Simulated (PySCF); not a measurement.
Gas-phase reaction: 2 HBNH + BH₂ = 3 B + 2 NH₃

Method: PySCF energies plus ideal-gas RRHO corrections (1 bar). S°(298 K) at PBE0/def2-TZVP differs from the NASA 1993 table for BH₂ (+14 J/mol/K); whether the harmonic model or the table's entry is off was not settled. † marks an energy on the PBE0/def2-TZVP geometry and frequencies; other levels use their own. CCSD(T) freezes the core. 6-31G* has spherical d functions here. Open shells (unrestricted): BH₂ (multiplicity 2), B (multiplicity 2, electronic degeneracy 6); the rest are closed-shell singlets. Spin-orbit splitting is ignored; it lowers the true energy and changes the entropy of B. B3LYP is the form with VWN-RPA correlation. HBNH: computed as isolated molecules; such fragments, hydroxides, amides, oligomers or adducts are transient or little studied in the gas. CCSD(T) isn't extrapolated to the basis-set limit; its ΔH°(298 K) is 1211.2 kJ in def2-SVP and 1159.2 kJ in def2-TZVPP. The harmonic model lacks anharmonicity and excited electronic states, which grow with temperature; levels with a mode under 35 cm⁻¹ are left out.

ΔH° and ΔS° at 298 K: B3LYP/6-31G* 1275 kJ, 232 J/K; CCSD(T)/def2-SVP† 1211 kJ, 231 J/K; M06-2X/def2-TZVP† 1261 kJ, 231 J/K; PBE/def2-TZVP† 1281 kJ, 231 J/K.

Q: With the heat capacities included, give log10 K (1 bar) at 500, 1000, 1200, 1400, 2000 K from B3LYP/6-31G*, CCSD(T)/def2-SVP†, M06-2X/def2-TZVP†, PBE/def2-TZVP†.

A: 
```json
[
 {"T (K)": "500", "B3LYP/6-31G*": "-121.1", "CCSD(T)/def2-SVP†": "-114.4", "M06-2X/def2-TZVP†": "-119.6", "PBE/def2-TZVP†": "-121.7"},
 {"T (K)": "1000", "B3LYP/6-31G*": "-54.6", "CCSD(T)/def2-SVP†": "-51.3", "M06-2X/def2-TZVP†": "-53.9", "PBE/def2-TZVP†": "-54.9"},
 {"T (K)": "1200", "B3LYP/6-31G*": "-43.6", "CCSD(T)/def2-SVP†": "-40.8", "M06-2X/def2-TZVP†": "-43.0", "PBE/def2-TZVP†": "-43.8"},
 {"T (K)": "1400", "B3LYP/6-31G*": "-35.7", "CCSD(T)/def2-SVP†": "-33.3", "M06-2X/def2-TZVP†": "-35.2", "PBE/def2-TZVP†": "-35.9"},
 {"T (K)": "2000", "B3LYP/6-31G*": "-21.6", "CCSD(T)/def2-SVP†": "-19.9", "M06-2X/def2-TZVP†": "-21.2", "PBE/def2-TZVP†": "-21.7"}
]
```
